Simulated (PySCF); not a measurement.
Gas-phase reaction: SnHF3 + 6 H = SnH4 + 3 HF

Computed with PySCF and rigid-rotor harmonic-oscillator thermochemistry at 1 bar. † marks an energy on the PBE0/def2-TZVP geometry and frequencies. MP2 freezes the core. Open shells (unrestricted): H (multiplicity 2); the rest are closed-shell singlets. Sn: scalar-relativistic def2 core potential, no spin-orbit coupling. SnHF3: computed as isolated molecules; such fragments, hydroxides, amides, oligomers or adducts are transient or little studied in the gas. MP2 isn't extrapolated to the basis-set limit.

MP2/def2-TZVPP† gives ΔH°(298 K) = -1112 kJ.

What do HF/def2-TZVP†, M06-2X/def2-TZVP†, PBE0/def2-SVP† give?

HF/def2-TZVP†: -856 kJ; M06-2X/def2-TZVP†: -1095 kJ; PBE0/def2-SVP†: -1116 kJ. For scale, ΔH°(298 K) is -1112 kJ at this level, -1146 kJ at ωB97M-V/def2-TZVP†, and runs from -1368 to -856 kJ over the 18 levels computed.
